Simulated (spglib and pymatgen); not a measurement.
Simulated powder pattern, Co Kα, λ = 1.79026 Å (kinematic, ideal powder, no thermal factors, no anomalous dispersion; the 14 strongest lines at most, above 1 %, up to 2θ = 90°):

```
2θ (°)  I/Imax (%)
------  ----------
15.42           87
24.56           51
35.04           43
37.77          100
39.94           23
40.08           56
40.53           64
46.82          9.7
50.35           23
50.45           12
53.85           10
61.66           13
64.72           10
67.25           30
```

Problem. Which structure gives this pattern?
(A) Mg2MnB2Ir5, P4/mbm (No. 127), a = b = 9.4809 Å, c = 2.9296 Å, α = β = γ = 90.00°
(B) Ba2Mg(BO2)6, R-3, hexagonal axes (No. 148), a = b = 7.1494 Å, c = 17.0626 Å, α = β = 90.00°, γ = 120.00°
(C) Mg3Mn5(BO4)4, P1 (No. 1), a = 3.2415 Å, b = 9.3944 Å, c = 9.5001 Å, α = 89.99°, β = 85.84°, γ = 89.82°
(D) Mg2BO3F, Pnma (No. 62), a = 9.4412 Å, b = 3.1388 Å, c = 9.5043 Å, α = β = γ = 90.00°

Solution. C, Mg3Mn5(BO4)4, P1 (No. 1), a = 3.2415 Å, b = 9.3944 Å, c = 9.5001 Å, α = 89.99°, β = 85.84°, γ = 89.82°

Other candidates: Ba2Mg(BO2)6, DFT-relaxed, Materials Project mp-1019528; Mg2BO3F, DFT-relaxed, Materials Project mp-7995; Mg2MnB2Ir5, DFT-relaxed, Materials Project mp-1189623.

Structure: Materials Project mp-770722, relaxed with DFT. (spglib and pymatgen; tolerance 0.01 Å.)
